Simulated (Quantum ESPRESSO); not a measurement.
# Rb2TlInCl6: field gradients at the nuclei

```xyz
10
Lattice="0.0000 5.5887 5.5887 5.5887 0.0000 5.5887 5.5887 5.5887 0.0000" Properties=species:S:1:pos:R:3 pbc="T T T"
Rb     8.3830     8.3830     8.3830
Rb     2.7943     2.7943     2.7943
Tl     5.5887     5.5887     5.5887
In     0.0000     0.0000     0.0000
Cl     2.5487     5.5887     5.5887
Cl     8.6287     5.5887     5.5887
Cl     5.5887     2.5487     5.5887
Cl     5.5887     8.6287     5.5887
Cl     5.5887     5.5887     2.5487
Cl     5.5887     5.5887     8.6287
```
The cell comes from the Materials Project (a computed structure). It is Rb2TlInCl6 in Fm-3m; whether this form has been observed was not checked. Stability against distortions was not tested.

Computed: field gradients by the PAW reconstruction of the field gradient on a scalar-relativistic PBE ground state (a modified build of Quantum ESPRESSO, JTH datasets), 25 Ha, k-mesh 4×4×4 through Γ.

```
site                          site symmetry  Vzz (a.u.)   η_Q  ∣C_Q∣ (MHz)
----------------------------  -------------  ----------  ----  -----------
Rb (atoms 1, 2)                        -43m           0     –     0 (⁸⁵Rb)
Tl (atom 3)                            m-3m           0     –            –
In (atom 4)                            m-3m           0     –    0 (¹¹⁵In)
Cl (atoms 5, 6, 7, 8, 9, 10)            4mm       1.298  0.00  24.9 (³⁵Cl)
```

Quadrupole moments taken as inputs (sizes, barn, from the tables of PySCF and pymatgen): ⁸⁵Rb 0.276, ¹¹⁵In 0.77, ³⁵Cl 0.0817.

Convention: |Vzz| is the largest principal value, η_Q = (Vxx − Vyy)/Vzz, |C_Q| = |eQVzz/h|. Cores are frozen. Against all-electron runs on small test molecules, this scheme's |Vzz| missed by −3 to −9 % on Cl.
